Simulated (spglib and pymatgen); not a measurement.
```cif
data_AgPPd5
_chemical_formula_sum 'Ag1 P1 Pd5'
_space_group_name_H-M_alt 'P4/mmm'
_space_group_IT_number 123
_space_group_name_Hall '-P 4 2'
_cell_length_a 3.96877
_cell_length_b 3.96877
_cell_length_c 7.00523
_cell_angle_alpha 90.000
_cell_angle_beta 90.000
_cell_angle_gamma 90.000
loop_
_atom_site_label
_atom_site_type_symbol
_atom_site_symmetry_multiplicity
_atom_site_Wyckoff_symbol
_atom_site_fract_x
_atom_site_fract_y
_atom_site_fract_z
_atom_site_occupancy
Ag1 Ag 1 c 0.50000 0.50000 0.00000 1
P1 P 1 b 0.00000 0.00000 0.50000 1
Pd1 Pd 1 a 0.00000 0.00000 0.00000 1
Pd2 Pd 4 i 0.00000 0.50000 0.30047 1
```

### Question
Decompose the zone-centre vibrations into irreducible representations and say which are IR or Raman active.

### Answer
Point group 4/mmm, 7 atoms in the primitive cell, 21 modes. Γ = A1g + B1g + 2Eg + 4A2u + B2u + 5Eu. Acoustic: A2u + Eu. IR active: 3A2u + 4Eu. Raman active: A1g + B1g + 2Eg. Silent: B2u. (Labels as in phonopy's character tables, standard setting.)

The structure is the DFT-relaxed one (GGA, GGA+U or r2SCAN) of Materials Project entry mp-1078079. By spglib and pymatgen, symprec 0.01 Å.
